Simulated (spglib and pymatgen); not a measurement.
# TlV2I3O13: a form to analyse

TlV2I3O13: orthorhombic, a = 13.9977 Å, b = 10.5147 Å, c = 8.2249 Å, α = 90.00°, β = 90.00°, γ = 90.00°.

### Question
Give the spacings of the planes (-2 -1 3) and (232) and the angle between them.

### Answer
d(-2 -1 3) = 2.481 Å, d(232) = 2.493 Å, angle between normals 75.3°; both lie in the zone [-11 10 -4].

### Question
Give the spacings of the planes (102) and (310) and the angle between them.

### Answer
d(102) = 3.946 Å, d(310) = 4.265 Å, angle between normals 75.1°; both lie in the zone [-2 6 1].

### Question
Compute d for (0 2 -1) and (-2 0 3) and their interplanar angle.

### Answer
d(0 2 -1) = 4.430 Å, d(-2 0 3) = 2.553 Å, angle between normals 120.1°; both lie in the zone [312].

Structure: Materials Project mp-1198439, relaxed with DFT. By spglib and pymatgen, symprec 0.01 Å.
